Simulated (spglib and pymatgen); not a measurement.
```cif
data_AlNTb3
_chemical_formula_sum 'Tb3 Al1 N1'
_space_group_name_H-M_alt 'Pm-3m'
_space_group_IT_number 221
_space_group_name_Hall '-P 4 2 3'
_cell_length_a 4.78290
_cell_length_b 4.78290
_cell_length_c 4.78290
_cell_angle_alpha 90.000
_cell_angle_beta 90.000
_cell_angle_gamma 90.000
loop_
_atom_site_label
_atom_site_type_symbol
_atom_site_symmetry_multiplicity
_atom_site_Wyckoff_symbol
_atom_site_fract_x
_atom_site_fract_y
_atom_site_fract_z
_atom_site_occupancy
Tb1 Tb 3 c 0.00000 0.50000 0.50000 1
Al1 Al 1 a 0.00000 0.00000 0.00000 1
N1 N 1 b 0.50000 0.50000 0.50000 1
```

### Question
Do the factor-group analysis of the Γ-point phonons.

### Answer
Point group m-3m, 5 atoms in the primitive cell, 15 modes. Γ = 4T1u + T2u. Acoustic: T1u. IR active: 3T1u. Raman active: none. Silent: T2u. (Labels as in phonopy's character tables, standard setting.)

The structure is the DFT-relaxed one (GGA, GGA+U or r2SCAN) of Materials Project entry mp-1018638. Analysis: spglib and pymatgen, 0.01 Å.
